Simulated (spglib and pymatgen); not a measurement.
Simulated powder pattern, Cu Kα1, λ = 1.54056 Å (kinematic, ideal powder, no thermal factors, no anomalous dispersion; the 14 strongest lines at most, above 1 %, up to 2θ = 90°):

```tsv
2θ (°)	I/Imax (%)
18.78	45
24.37	100
28.81	65
30.94	15
37.97	11
39.77	21
45.73	95
49.94	14
58.59	8.6
64.48	11
65.42	27
67.89	12
70.02	7.0
78.57	10
```

Question: Which structure gives this pattern?
(A) KCrF6, R-3, hexagonal axes (No. 148), a = b = 7.2990 Å, c = 7.1040 Å, α = β = 90.00°, γ = 120.00°
(B) KCrF3, C2/m (No. 12), a = 7.9372 Å, b = 8.5855 Å, c = 5.7926 Å, α = γ = 90.00°, β = 133.21°
(C) KVF3, Pm-3m (No. 221), a = b = c = 4.1294 Å, α = β = γ = 90.00°
(D) KCrF3, P4/mmm (No. 123), a = b = 4.0936 Å, c = 4.6006 Å, α = β = γ = 90.00°

Answer: A, KCrF6, R-3, hexagonal axes (No. 148), a = b = 7.2990 Å, c = 7.1040 Å, α = β = 90.00°, γ = 120.00°

Other candidates: KCrF3, DFT-relaxed, Materials Project mp-566131; KCrF3, DFT-relaxed, Materials Project mp-556365; KVF3, DFT-relaxed, Materials Project mp-557257.

Structure: Materials Project mp-20076, relaxed with DFT. By spglib and pymatgen, symprec 0.01 Å.
